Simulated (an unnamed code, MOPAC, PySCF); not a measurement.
Isomers of C5H6: 1 is C1=CC=CC1, 2 is C(C(=C)C)#C; one conformer of each (the lowest of an xTB search), B3LYP-D3(BJ)/def2-TZVP minima.
Isomer 1 (charge 0, multiplicity 1, Z-matrix in Å and degrees):
```
C
H 1 1.0967
H 1 1.0967 2 105.98
C 1 1.5009 2 111.95 3 122.32
C 4 1.3437 1 109.10 2 120.58
H 4 1.0795 5 126.87 1 180.00
H 5 1.0808 4 126.18 6 0.00
C 5 1.4651 7 124.53 4 -180.00
C 8 1.3437 5 109.29 7 179.99
H 9 1.0795 8 126.87 5 -180.00
H 8 1.0808 9 126.18 10 0.00
```
Isomer 2 (charge 0, multiplicity 1):
```tsv
atom	x (Å)	y (Å)	z (Å)
C	-1.7601	1.6752	0.3429
C	-0.9884	0.7747	0.1421
C	-0.0263	-0.2558	-0.0803
C	-0.4021	-1.4725	-0.4861
C	1.4120	0.1176	0.1696
H	-2.4536	2.4606	0.5161
H	-1.4416	-1.7140	-0.6581
H	0.3300	-2.2516	-0.6539
H	1.5503	0.4415	1.2033
H	1.7082	0.9516	-0.4701
H	2.0715	-0.7272	-0.0256
```

No zero-point or thermal terms.

Rows in 3-21G carry no dispersion term and start afresh at each structure. The state that PM6 reach isn't checked.

Run with the unnamed code; MOPAC for PM6 (differences of heats of formation); PySCF for 3-21G rows, the dispersion terms.

Question: One of these levels gives 1.530 eV for the electronic energy of isomer 2 less that of isomer 1. Which?
(A) PBE0-D4/def2-TZVPP
(B) HF/3-21G
(C) PM6
(D) B97M-V/def2-TZVPP

Answer: A, PBE0-D4/def2-TZVPP. The others give 1.179 (PM6), 1.033 (HF/3-21G), 1.353 (B97M-V/def2-TZVPP)
